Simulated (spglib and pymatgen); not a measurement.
KBi(PSe3)2: one structure

Space group P2₁/c (No. 14); a = 12.4863 Å, b = 7.6465 Å, c = 12.5794 Å, α = 90.00°, β = 111.03°, γ = 90.00°

```
atom  site  symmetry       x       y       z
----  ----  --------  ------  ------  ------
K       4e         1  0.4100  0.4127  0.1349
Bi      4e         1  0.1208  0.6504  0.3327
P       4e         1  0.2369  0.9054  0.1827
P       4e         1  0.2359  0.1242  0.3017
Se      4e         1  0.1661  0.0017  0.4235
Se      4e         1  0.4063  0.2294  0.3782
Se      4e         1  0.6643  0.1988  0.2015
Se      4e         1  0.1136  0.3128  0.1896
Se      4e         1  0.3058  0.9992  0.0585
Se      4e         1  0.0582  0.8092  0.1132
```

Problem. List the strongest reflections for neutron radiation (λ = 1.5401 Å).

Solution. Simulated powder pattern, neutron, λ = 1.5401 Å (kinematic, ideal powder, no thermal factors, coherent scattering alone; the 30 strongest lines at most, above 1 %, up to 2θ = 90°):

```
2θ (°)   d (Å)  I/Imax (%)                hkl
------  ------  ----------  -----------------
7.58    11.654          38              (100)
15.07    5.871          24              (002)
15.19    5.827          21              (200)
26.45    3.366          26              (121)
27.82    3.204          31              (022)
27.88    3.197          25              (220)
28.69    3.108          32           (-2 0 4)
28.88    3.088          24           (-4 0 2)
28.97    3.079          32              (113)
29.02    3.073         100           (-2 2 2)
29.09    3.066          66              (311)
31.03    2.879          51           (-2 1 4)
31.20    2.864          21           (-4 1 2)
31.64    2.825          45           (-1 2 3)
32.64    2.740          21              (014)
32.86    2.723          27              (410)
34.45    2.601          20              (222)
34.70    2.583          35           (-4 0 4)
35.51    2.525          32              (123)
37.45    2.399          37              (131)
43.80    2.064          25              (511)
48.33    1.881          20              (512)
51.34    1.778          21           (-1 3 5)
51.56    1.770          28           (-5 3 1)
51.77    1.764          36           (-4 2 6)
52.39    1.744          36           (-3 1 7)
52.93    1.728          36              (414)
57.87    1.592          24     (-6 3 1)+(325)
60.41    1.531          25  (-2 1 8)+(-7 2 5)
64.82    1.437          21           (-1 5 3)
```

Coordinates from mp-569435 of the Materials Project (computed, not measured). (spglib and pymatgen; tolerance 0.01 Å.)
